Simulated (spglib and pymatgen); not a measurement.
**Cs₂TlCrF₆: a form to analyse**

Cs2TlCrF6: cubic, a = 9.3410 Å, b = 9.3410 Å, c = 9.3410 Å, α = 90.00°, β = 90.00°, γ = 90.00°.

Task: Compute d for (2 3 -1) and (311) and their interplanar angle.

Result: d(2 3 -1) = 2.496 Å, d(311) = 2.816 Å, angle between normals 49.9°; both lie in the zone [4 -5 -7].

Task: Give the spacings of the planes (-1 -1 2) and (3 1 -1) and the angle between them.

Result: d(-1 -1 2) = 3.813 Å, d(3 1 -1) = 2.816 Å, angle between normals 137.6°; both lie in the zone [-1 5 2].

Task: Compute d for (-2 0 3) and (3 -1 1) and their interplanar angle.

Result: d(-2 0 3) = 2.591 Å, d(3 -1 1) = 2.816 Å, angle between normals 104.5°; both lie in the zone [3 11 2].

Coordinates from mp-1112495 of the Materials Project (computed, not measured). Worked out with spglib and pymatgen to 0.01 Å.
